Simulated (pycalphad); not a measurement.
All values are pycalphad results on the COST 507 light-alloy database (1999) (1 atm), not direct measurements. These are 1990s assessments: newer ones move some temperatures and phases. Diffusion is slow at the low end, where real alloys seldom reach equilibrium.

# Al-5.663Cu-2Mg (wt.%): equilibrium cooling sequence

| T (K) | phases above | phases below |
|---|---|---|
| 908.4 | LIQUID | FCC_A1 + LIQUID |
| 789.9 | FCC_A1 + LIQUID | FCC_A1 |
| 783.8 | FCC_A1 | ALCU_THETA + FCC_A1 |
| 734.4 | ALCU_THETA + FCC_A1 | ALCU_THETA + FCC_A1 + SPHASE |

Changes were sought between steps of 40 K, so a narrower field can be missed.

Database names, with the compositions (at.%) that they take in these runs: ALCU_THETA: Al 67 Cu 32; SPHASE: Al 50 Cu 25 Mg 25. FCC_A1 is fcc.
